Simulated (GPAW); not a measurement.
The K K edge of atom 5 in K2PdO4 (P1), with 4 O at 2.75 to 2.86 Å, 3 O at 2.91 to 3.01 Å and 1 O at 3.17 Å (8-fold, site symmetry 1), was computed in 2 ways: excited-electron core hole (neutral cell) and half core hole. Program and functional: GPAW, LDA, Gaussian full width 0.9 eV up to 4 eV, rising linearly to 3.5 eV at 25 eV; cells of 14 atoms.

Each run is counted from its own lowest empty level or Fermi level and scaled to a mean of 1 over its first 20 eV.

```
E (eV)  run 1  run 2
  -2.0   0.00   0.00
  -1.4   0.00   0.00
  -0.8   0.01   0.01
  -0.2   0.07   0.11
   0.4   0.07   0.11
   1.0   0.01   0.01
   1.6   0.00   0.00
   2.2   0.01   0.00
   2.8   0.10   0.06
   3.4   0.13   0.12
   4.0   0.08   0.02
   4.6   0.21   0.03
   5.2   0.36   0.13
   5.8   0.68   0.36
   6.4   1.15   0.66
   7.0   1.47   0.90
   7.6   1.73   1.10
   8.2   1.81   1.21
   8.8   1.55   1.26
   9.4   1.30   1.27
  10.0   1.31   1.28
  10.6   1.51   1.32
  11.2   1.78   1.45
  11.8   1.98   1.65
  12.4   2.04   1.87
  13.0   1.98   2.06
  13.6   1.82   2.15
  14.2   1.62   2.12
  14.8   1.40   2.01
  15.4   1.20   1.83
  16.0   1.03   1.62
  16.6   0.90   1.40
  17.2   0.82   1.21
  17.8   0.79   1.07
  18.4   0.77   0.98
  19.0   0.76   0.93
  19.6   0.75   0.89
  20.2   0.75   0.87
  20.8   0.75   0.85
  21.4   0.77   0.84
  22.0   0.80   0.84
  22.6   0.84   0.85
  23.2   0.89   0.88
  23.8   0.94   0.93
  24.4   0.98   0.98
  25.0   1.01   1.02
  25.6   1.02   1.05
  26.2   1.02   1.07
  26.8   1.03   1.07
  27.4   1.04   1.07
  28.0   1.06   1.08
  28.6   1.09   1.09
  29.2   1.13   1.11
  29.8   1.16   1.15
  30.4   1.19   1.19
  31.0   1.22   1.22
  31.6   1.24   1.26
```

Which run is which?

Run 1: excited-electron core hole (neutral cell) (area from −2 to 6 eV 1.0, main maxima 0.1 eV (0.09), 3.2 eV (0.16), 8.0 eV (1.82) and 12.4 eV (2.04)). Run 2: half core hole (area from −2 to 6 eV 0.5, main maxima 0.1 eV (0.15), 3.3 eV (0.12) and 13.7 eV (2.15)). 

Measured cost of this study's runs, whether or not they are used above (GPAW, LDA, K2PdO4, 14 atoms, cutoff 500 eV), all on 2 MPI ranks of Arm Neoverse N1, shared host:

| run | k-mesh | spectrum's k-mesh | empty bands | core hole | wall time |
| --- | --- | --- | --- | --- | --- |
| SCF | 3×2×2 | – | – | – | 3.4 min |
| core-level spectrum | 3×3×3 | 4×3×3 | 167 | XCH | 19 min |
| core-level spectrum | 3×3×3 | 4×3×3 | 167 | HCH | 18 min |

[Banner, clock and machine lines of the logs are left out without a mark of their own.]

[Logs are printed without paths, hosts, clocks, repeated set-up lines and the standing remarks that a program may print on its own settings, such as how far it seeks lower states.]

[Hosts, paths, dates, database ids (printed as entryN), source tags and the programs' standing remarks are cut or masked in the printed files.]

[Lists of maxima count a maximum above −3 eV only where it reaches 4 % of the highest in the window and stands out from its surroundings by 2 % of it (1.5 % where it reaches 55 %); shoulders and weaker maxima are passed over, and of the rest the first, up to two pre-edge ones and the few strongest are named.]
